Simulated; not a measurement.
# Which settings does a film's induced dipole need? NaF (001); PbZrO3 (001), PbO faces; KBr (001); and others

Insulating films are put in a field, and one input is changed at a time (r2SCAN brings its own, higher cutoff). Which short cuts are safe at the 1 % level, and how do they compare with the choice of functional?

**Method.** Plane waves with PAW datasets (the program's set soft_2). Unrelaxed symmetric films; the reference is PBE at the default cutoff, the mesh listed, 18 Å of vacuum, 0.1 V/Å and an SCF threshold of 1e-10 eV. It gives the electronic response, atoms held, as p/(ε₀AE) in Å: induced dipole p over cell area A and outer field E, the thickness of a perfect conductor with that dipole. The other columns give the change in per cent.

What came out:

| film | mesh | reference (Å) | 250 eV | 2×2 mesh (2×1 if oblong) | 10 Å vacuum | 0.3 V/Å | threshold 1e-4 | threshold 1e-6 | LDA | r2SCAN |
| --- | --- | --- | --- | --- | --- | --- | --- | --- | --- | --- |
| NaF (001) | 8×8 | 5.74 | −0.5 | +1.0 | 0.0 | +0.1 | +0.3 | 0.0 | +1.5 | −4.6 |
| PbZrO3 (001), PbO faces | 6×6 | 9.67 | +0.1 | +1.9 | −0.1 | +0.1 | +2.5 | +0.2 | −0.1 | −1.8 |
| KBr (001) | 6×6 | 10.27 | −0.2 | +0.4 | −0.1 | +0.1 | 0.0 | 0.0 | +1.4 | −2.8 |
| NaH (001) | 8×8 | 8.98 | +0.1 | +1.8 | −0.2 | +0.2 | −0.1 | +0.1 | +2.8 | −3.8 |
| BaF2 (111) | 6×6 | 6.29 | −0.5 | −0.1 | 0.0 | 0.0 | −0.2 | 0.0 | +0.6 | −3.3 |
| AgCl (001) | 8×8 | 11.22 | −0.4 | +1.4 | 0.0 | 0.0 | 0.0 | 0.0 | +1.4 | −2.9 |
| LiF (001) | 10×10 | 5.57 | −0.3 | +1.1 | 0.0 | 0.0 | +0.4 | 0.0 | +1.1 | −3.8 |

**Answer.** Within 1 % on every film: 250 eV, 10 Å vacuum, 0.3 V/Å and threshold 1e-6. The riskiest is “threshold 1e-4”, off by up to 2.5 % (PbZrO3 (001), PbO faces). LDA moves the result by −0.1 to +2.8 % and r2SCAN by −4.6 to −1.8 %. So the step from PBE to r2SCAN outweighs every short cut, by the largest changes.

What the numbers leave out: Occupations are fixed; runs at Γ alone were made too and are not listed, nor are films whose bands come near to overlapping. An ε taken from such thicknesses carries their relative error times about ε − 1. Perovskites are taken as ideal cubic. Each short cut was tried alone. The table is a selection: not every member that was run is listed.

Measured cost of this study's runs, whether or not they are used above (SCF), on shared hosts:

| level | formula | atoms | k-mesh | cutoff | hardware | runs | wall time |
| --- | --- | --- | --- | --- | --- | --- | --- |
| PBE | NaF; NaH | 10 | 1×1×1 to 16×16×1 | 250 eV to 1500 eV | 2 threads of Arm Neoverse V1 | 38 | 0.92 s to 1.8 min each |
| LDA | NaF; NaH | 10 | 8×8×1 | 420 eV | 2 threads of Arm Neoverse V1 | 2 | 9.4 to 13 s each |
| r2SCAN | NaF; NaH | 10 | 8×8×1 | 500 eV | 2 threads of Arm Neoverse V1 | 2 | 30 s each |
| PBE | Zr2Pb3O7; AgCl | 10 to 12 | 1×1×1 to 16×16×1 | 250 eV to 1800 eV | 4 threads of Intel Xeon 6975P-C (Granite Rapids) | 38 | 0.88 to 64 s each |
| LDA | Zr2Pb3O7; AgCl | 10 to 12 | 6×6×1 to 8×8×1 | 420 eV | 4 threads of Intel Xeon 6975P-C (Granite Rapids) | 2 | 6.2 to 8.9 s each |
| r2SCAN | Zr2Pb3O7; AgCl | 10 to 12 | 6×6×1 to 8×8×1 | 500 eV | 4 threads of Intel Xeon 6975P-C (Granite Rapids) | 2 | 13 to 20 s each |
| PBE | KBr | 10 | 1×1×1 to 12×12×1 | 250 eV to 850 eV | 4 threads of Intel Xeon Platinum 8375C at 2.90GHz (Ice Lake) | 19 | 1.4 to 26 s each |
| LDA | KBr | 10 | 6×6×1 | 420 eV | 4 threads of Intel Xeon Platinum 8375C at 2.90GHz (Ice Lake) | 1 | 8.3 s |
| r2SCAN | KBr | 10 | 6×6×1 | 500 eV | 4 threads of Intel Xeon Platinum 8375C at 2.90GHz (Ice Lake) | 1 | 19 s |
| PBE | BaF2 | 9 | 1×1×1 to 12×12×1 | 250 eV to 1500 eV | 2 threads of Arm Neoverse N1 | 19 | 2.6 s to 1.9 min each |
| LDA | BaF2 | 9 | 6×6×1 | 420 eV | 2 threads of Arm Neoverse N1 | 1 | 19 s |
| r2SCAN | BaF2 | 9 | 6×6×1 | 500 eV | 2 threads of Arm Neoverse N1 | 1 | 46 s |
| PBE | LiF | 10 | 1×1×1 to 20×20×1 | 250 eV to 1500 eV | 2 threads of Intel Xeon Platinum 8259CL at 2.50GHz (Skylake/Cascade Lake) | 19 | 1 to 63 s each |
| LDA | LiF | 10 | 10×10×1 | 420 eV | 2 threads of Intel Xeon Platinum 8259CL at 2.50GHz (Skylake/Cascade Lake) | 1 | 9.9 s |
| r2SCAN | LiF | 10 | 10×10×1 | 500 eV | 2 threads of Intel Xeon Platinum 8259CL at 2.50GHz (Skylake/Cascade Lake) | 1 | 20 s |
